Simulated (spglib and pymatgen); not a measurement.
# PrMnCoGe$_{2}$ in I-4m2

Space group I-4m2 (No. 119); a = 4.078 Å, b = 4.078 Å, c = 10.574 Å, α = 90.00°, β = 90.00°, γ = 90.00°

```json
[
 {"atom": "Pr", "site": "2a", "symmetry": "-4m2", "x": "0.0000", "y": "0.0000", "z": "0.0000"},
 {"atom": "Mn", "site": "2d", "symmetry": "-4m2", "x": "0.5000", "y": "0.0000", "z": "0.2500"},
 {"atom": "Co", "site": "2c", "symmetry": "-4m2", "x": "0.0000", "y": "0.5000", "z": "0.2500"},
 {"atom": "Ge", "site": "4e", "symmetry": "2mm.", "x": "0.0000", "y": "0.0000", "z": "0.3747"}
]
```

Problem. Expand the sites to the full conventional cell.

Solution. 10 atoms, in fractional coordinates:

```json
[
 {"atom": "Pr", "x": "0.0000", "y": "0.0000", "z": "0.0000"},
 {"atom": "Pr", "x": "0.5000", "y": "0.5000", "z": "0.5000"},
 {"atom": "Mn", "x": "0.0000", "y": "0.5000", "z": "0.7500"},
 {"atom": "Mn", "x": "0.5000", "y": "0.0000", "z": "0.2500"},
 {"atom": "Co", "x": "0.0000", "y": "0.5000", "z": "0.2500"},
 {"atom": "Co", "x": "0.5000", "y": "0.0000", "z": "0.7500"},
 {"atom": "Ge", "x": "0.0000", "y": "0.0000", "z": "0.3747"},
 {"atom": "Ge", "x": "0.0000", "y": "0.0000", "z": "0.6253"},
 {"atom": "Ge", "x": "0.5000", "y": "0.5000", "z": "0.1253"},
 {"atom": "Ge", "x": "0.5000", "y": "0.5000", "z": "0.8747"}
]
```

Structure: Materials Project mp-1219804, relaxed with DFT. (spglib and pymatgen; tolerance 0.01 Å.)
